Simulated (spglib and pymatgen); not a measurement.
Space group P4/mmm (No. 123); a = b = 2.8625 Å, c = 3.9352 Å, α = β = γ = 90.00°

| atom | site | symmetry | x | y | z |
|---|---|---|---|---|---|
| Ti | 1a | 4/mmm | 0.0000 | 0.0000 | 0.0000 |
| O | 1c | 4/mmm | 0.5000 | 0.5000 | 0.0000 |
| F | 1b | 4/mmm | 0.0000 | 0.0000 | 0.5000 |

All F atoms are moved by 0.15 Å along [100], the rest is kept.

Problem. Give the symmetry of the changed crystal and its independent sites.

Solution. Orthorhombic, point group mm2 (order 4, from 16), Pearson symbol oP3. Geometry alone; nothing is said of energy. Sites in one of the equivalent settings:

Space group Pmm2 (No. 25); a = 2.8625 Å, b = 3.9352 Å, c = 2.8625 Å, α = 90.00°, β = 90.00°, γ = 90.00°

```json
[
 {"atom": "Ti", "site": "1a", "symmetry": "mm2", "x": "0.0000", "y": "0.0000", "z": "0.0000"},
 {"atom": "O", "site": "1c", "symmetry": "mm2", "x": "0.5000", "y": "0.0000", "z": "0.5000"},
 {"atom": "F", "site": "1b", "symmetry": "mm2", "x": "0.0000", "y": "0.5000", "z": "0.0524"}
]
```

Structure: Materials Project mp-753657, relaxed with DFT. Worked out with spglib and pymatgen to 0.01 Å.
